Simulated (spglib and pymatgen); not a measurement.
Data:

```yaml
crystal:
  lattice:
    - [8.29441, 0.00000, 0.00000]
    - [-4.14721, 7.18317, 0.00000]
    - [0.00000, 0.00000, 4.34584]
  atoms:
    - { symbol: Eu, position: [0.50000, 0.50000, 0.00000] }
    - { symbol: Eu, position: [0.00000, 0.50000, 0.00000] }
    - { symbol: Eu, position: [0.50000, 0.00000, 0.00000] }
    - { symbol: Eu, position: [0.00000, 0.00000, 0.00000] }
    - { symbol: Si, position: [0.83569, 0.67139, 0.50000] }
    - { symbol: Si, position: [0.16431, 0.32861, 0.50000] }
    - { symbol: Si, position: [0.16431, 0.83569, 0.50000] }
    - { symbol: Si, position: [0.83569, 0.16431, 0.50000] }
    - { symbol: Si, position: [0.32861, 0.16431, 0.50000] }
    - { symbol: Si, position: [0.67139, 0.83569, 0.50000] }
    - { symbol: Pd, position: [0.33333, 0.66667, 0.50000] }
    - { symbol: Pd, position: [0.66667, 0.33333, 0.50000] }
```

Q: Determine the space group and list the independent atoms.

A: Hexagonal, point group 6/mmm, Pearson symbol hP12; the primitive cell holds 12 atoms. Sites, in one of the equivalent choices of origin:

Space group P6/mmm (No. 191); a = 8.2944 Å, b = 8.2944 Å, c = 4.3458 Å, α = 90.00°, β = 90.00°, γ = 120.00°

```json
[
 {"atom": "Eu", "site": "3f", "symmetry": "mmm", "x": "0.0000", "y": "0.5000", "z": "0.0000"},
 {"atom": "Eu", "site": "1a", "symmetry": "6/mmm", "x": "0.0000", "y": "0.0000", "z": "0.0000"},
 {"atom": "Si", "site": "6m", "symmetry": "mm2", "x": "0.1643", "y": "0.3286", "z": "0.5000"},
 {"atom": "Pd", "site": "2d", "symmetry": "-6m2", "x": "0.3333", "y": "0.6667", "z": "0.5000"}
]
```

The structure is the DFT-relaxed one (GGA, GGA+U or r2SCAN) of Materials Project entry mp-22765. Analysis: spglib and pymatgen, 0.01 Å.
